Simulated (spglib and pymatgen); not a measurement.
Data:

```
CELL_PARAMETERS angstrom
      5.61606     0.00000     0.00000
      0.00000     5.73523     0.00000
     -5.60764     0.00000     7.94542
ATOMIC_POSITIONS crystal
  Sr 0.24340 0.21180 0.74970
  Sr 0.24340 0.78820 0.24970
  Pr 0.76300 0.30640 0.24830
  Pr 0.76300 0.69360 0.74830
  Zn 0.49960 0.76000 0.99830
  Zn 0.49960 0.24000 0.49830
  Ru 0.00060 0.75220 0.50030
  Ru 0.00060 0.24780 0.00030
  O  0.33600 0.76590 0.74240
  O  0.33600 0.23410 0.24240
  O  0.68760 0.72470 0.25750
  O  0.68760 0.27530 0.75750
  O  0.75740 0.94500 0.54610
  O  0.75740 0.05500 0.04610
  O  0.23530 0.53980 0.46090
  O  0.23530 0.46020 0.96090
  O  0.14340 0.03920 0.45350
  O  0.14340 0.96080 0.95350
  O  0.83380 0.47700 0.54300
  O  0.83380 0.52300 0.04300
```

**Question.** Determine the space group and list the independent atoms.

**Answer.** Monoclinic, point group m, Pearson symbol mP20; the primitive cell holds 20 atoms. Sites, in one of the equivalent choices of origin:

Space group Pc (No. 7); a = 5.616 Å, b = 5.735 Å, c = 9.725 Å, α = γ = 90.00°, β = 125.21°

| atom | site | symmetry | x | y | z |
|---|---|---|---|---|---|
| Sr | 2a | 1 | 0.2434 | 0.2118 | 0.7497 |
| Pr | 2a | 1 | 0.7630 | 0.3064 | 0.2483 |
| Zn | 2a | 1 | 0.4996 | 0.2400 | 0.4983 |
| Ru | 2a | 1 | 0.0006 | 0.2478 | 0.0003 |
| O | 2a | 1 | 0.3360 | 0.2341 | 0.2424 |
| O | 2a | 1 | 0.6876 | 0.7247 | 0.2575 |
| O | 2a | 1 | 0.7574 | 0.0550 | 0.0461 |
| O | 2a | 1 | 0.2353 | 0.5398 | 0.4609 |
| O | 2a | 1 | 0.1434 | 0.0392 | 0.4535 |
| O | 2a | 1 | 0.8338 | 0.5230 | 0.0430 |

Coordinates from mp-1218068 of the Materials Project (computed, not measured). By spglib and pymatgen, symprec 0.01 Å.
